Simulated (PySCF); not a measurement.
Gas-phase reaction: SiHF2 + SiH4 ⇌ 2 SiH2F + H

Computed with PySCF and rigid-rotor harmonic-oscillator thermochemistry at 1 bar. † marks an energy on the PBE0/def2-TZVP geometry and frequencies; other levels use their own. MP2 and CCSD(T) freeze the core. 6-31G* has spherical d functions here. Open shells (unrestricted): SiHF2 (multiplicity 2), SiH2F (multiplicity 2), H (multiplicity 2); the rest are closed-shell singlets. B3LYP is the form with VWN-RPA correlation. SiHF2, SiH2F: computed as isolated molecules; such fragments, hydroxides, amides, oligomers or adducts are transient or little studied in the gas. MP2 isn't extrapolated to the basis-set limit; its ΔH°(298 K) is 385.5 kJ in def2-SVP and 397.9 kJ in def2-TZVPP. CCSD(T) isn't extrapolated to the basis-set limit; its ΔH°(298 K) is 397.1 kJ in def2-SVP and 409.0 kJ in def2-TZVPP. The harmonic model lacks anharmonicity and excited electronic states, which grow with temperature; levels with a mode under 35 cm⁻¹ are left out.

```
level                ΔE electronic, kJ  ΔH°(298 K), kJ  ΔS°(298 K), J/K  ΔG°(2500 K), kJ
-------------------  -----------------  --------------  ---------------  ---------------
B3LYP/def2-TZVP†                   423             404              138               37
CCSD(T)/def2-TZVPP†                428             409              138               42
HF/6-31G*                          346             326              138              -44
MP2/def2-SVP†                      404             386              138               19
MP2/def2-TZVPP†                    417             398              138               31
PBE0/def2-QZVP†                    410             392              138               25
PBE0/def2-TZVP                     411             392              138               25
r2SCAN/def2-TZVP†                  414             395              138               29
LDA/def2-TZVP†                     451             432              138               65
ωB97M-V/def2-TZVP†                 433             414              138               48
ωB97X-V/def2-TZVP†                 431             412              138               45
```
ΔH° is lowest at HF/6-31G* and highest at LDA/def2-TZVP†. No reference value is set beside these.
